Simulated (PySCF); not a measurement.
Gas-phase reaction: 2 GeH₂Cl₂ = GeH₂ + GeCl₂ + 2 HCl

Method: PySCF energies plus ideal-gas RRHO corrections (1 bar). † marks an energy on the PBE0/def2-TZVP geometry and frequencies; other levels use their own. MP2 freezes the core. 6-31G* has spherical d functions here. All species are closed-shell singlets. B3LYP is the form with VWN-RPA correlation. Ge: all electrons, no relativistic terms. GeH₂: computed as isolated molecules; such fragments, hydroxides, amides, oligomers or adducts are transient or little studied in the gas. MP2 isn't extrapolated to the basis-set limit; its ΔH°(298 K) is 373.7 kJ in def2-SVP and 382.4 kJ in def2-TZVPP. The harmonic model lacks anharmonicity and excited electronic states, which grow with temperature; levels with a mode under 35 cm⁻¹ are left out.

ΔH° and ΔS° at 298 K: B3LYP/6-31G* 300 kJ, 287 J/K; B3LYP/def2-TZVP† 290 kJ, 288 J/K; MP2/def2-SVP† 374 kJ, 288 J/K.

### Question
With the heat capacities included, give log10 K (1 bar) at 800, 1000, 1200, 2000, 2500 K from B3LYP/6-31G*, B3LYP/def2-TZVP†, MP2/def2-SVP†.

### Answer
```csv
T (K),B3LYP/6-31G*,B3LYP/def2-TZVP†,MP2/def2-SVP†
800,-4.6,-3.9,-9.4
1000,-0.8,-0.2,-4.6
1200,1.7,2.2,-1.4
2000,6.6,6.9,4.7
2500,8.0,8.2,6.5
```
